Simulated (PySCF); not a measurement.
Al2(mu-NH2)2(OH)4 (Al2H8N2O4), SMILES [NH2][Al]([OH])[OH].[NH2][Al]([OH])[OH] (of the two monomers; the molecule is their bridged dimer), neutral, multiplicity 1. Atoms are numbered in the order given.

```xyz
16

Al     0.0000     0.0000     1.3946
Al     0.0000     0.0000    -1.3946
N     -1.3431     0.1629     0.0000
H     -2.0581    -0.5637     0.0000
H     -1.8220     1.0647     0.0000
O      0.0169     1.5152     2.2084
H      0.5612     1.6946     2.9755
O     -0.0169    -1.5152     2.2084
H     -0.5612    -1.6946     2.9755
N      1.3431    -0.1629     0.0000
H      1.8220    -1.0647     0.0000
H      2.0581     0.5637     0.0000
O      0.0169     1.5152    -2.2084
H      0.5612     1.6946    -2.9755
O     -0.0169    -1.5152    -2.2084
H     -0.5612    -1.6946    -2.9755
```

Geometry: PBE0-D3(BJ)/def2-SVP. The isomer is the one that the SMILES or the coordinates give; other isomers of the formula were not compared. One conformer was computed; it need not be the lowest.

These are TDA-LC-ωPBE/def2-SVPD (PySCF) values and carry that method's errors.

Vertical excitations. Gas-phase values at a fixed geometry. State labels are in the subgroup C2h.

```json
[
 {"state": "S1", "symmetry": "Bg", "energy (eV)": "7.55", "λ (nm)": "164", "f": "0.000", "main pairs": "HOMO→LUMO 54 %, HOMO−1→LUMO+1 19 %"},
 {"state": "S2", "symmetry": "Bu", "energy (eV)": "7.69", "λ (nm)": "161", "f": "0.148", "main pairs": "HOMO−1→LUMO 44 %, HOMO→LUMO+1 25 %"},
 {"state": "S3", "symmetry": "Au", "energy (eV)": "7.75", "λ (nm)": "160", "f": "0.101", "main pairs": "HOMO−2→LUMO 44 %, HOMO−4→LUMO+1 27 %"},
 {"state": "S4", "symmetry": "Ag", "energy (eV)": "7.77", "λ (nm)": "159", "f": "0.000", "main pairs": "HOMO−4→LUMO 44 %, HOMO−2→LUMO+1 26 %, HOMO→LUMO+3 7 %"},
 {"state": "S5", "symmetry": "Bg", "energy (eV)": "8.01", "λ (nm)": "155", "f": "0.000", "main pairs": "HOMO−3→LUMO 55 %, HOMO−5→LUMO+1 13 %"},
 {"state": "S6", "symmetry": "Bu", "energy (eV)": "8.23", "λ (nm)": "151", "f": "0.245", "main pairs": "HOMO−5→LUMO 36 %, HOMO−3→LUMO+1 25 %, HOMO→LUMO+1 5 %"},
 {"state": "T1", "symmetry": "Bg", "energy (eV)": "7.19", "λ (nm)": "173", "f": "0", "main pairs": "HOMO→LUMO 45 %, HOMO−1→LUMO+1 20 %"},
 {"state": "T2", "symmetry": "Bu", "energy (eV)": "7.25", "λ (nm)": "171", "f": "0", "main pairs": "HOMO−1→LUMO 37 %, HOMO→LUMO+1 25 %"}
]
```
Triplets are in the Tamm–Dancoff approximation.
